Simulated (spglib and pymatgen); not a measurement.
# NaVBP₂H₃O₁₀ in C2/c

Space group C2/c (No. 15); a = 10.520 Å, b = 8.397 Å, c = 9.281 Å, α = γ = 90.00°, β = 115.95°

```tsv
atom	site	symmetry	x	y	z
Na	4e	2	0.0000	0.6302	0.2500
V	4d	-1	0.2500	0.2500	0.5000
B	4e	2	0.0000	0.0276	0.2500
H	8f	1	0.0139	0.1734	0.0759
H	4c	-1	0.2500	0.2500	0.0000
P	8f	1	0.2232	0.4315	0.1768
O	8f	1	0.0592	0.1258	0.3983
O	8f	1	0.1748	0.3957	0.3075
O	8f	1	0.1109	0.0791	0.7498
O	8f	1	0.3292	0.0993	0.3881
O	8f	1	0.1643	0.3024	0.0425
```

Task: Decompose the zone-centre vibrations into irreducible representations and say which are IR or Raman active.

Result: Point group 2/m, 36 atoms in the primitive cell, 108 modes. Γ = 23Ag + 25Bg + 29Au + 31Bu. Acoustic: Au + 2Bu. IR active: 28Au + 29Bu. Raman active: 23Ag + 25Bg. Silent: none. (Labels as in phonopy's character tables, standard setting.)

Task: Which tensor components does the point group allow?

Result: 
| Property | Value |
|---|---|
| Point group | 2/m |
| Centre of inversion | yes |
| Chiral (Sohncke) group | no |
| Spontaneous polarisation | forbidden |
| Dielectric tensor | 4 independent; non-zero ε11, ε22, ε33, ε13 |
| Piezoelectric tensor | all zero |
| Elastic tensor | 13 independent; non-zero C11, C12, C13, C15, C22, C23, C25, C33, C35, C44, C46, C55, C66 |

(Cartesian frame: b along y, a along x; Voigt indices.)

Structure: Materials Project mp-510020, relaxed with DFT. Worked out with spglib and pymatgen to 0.01 Å.
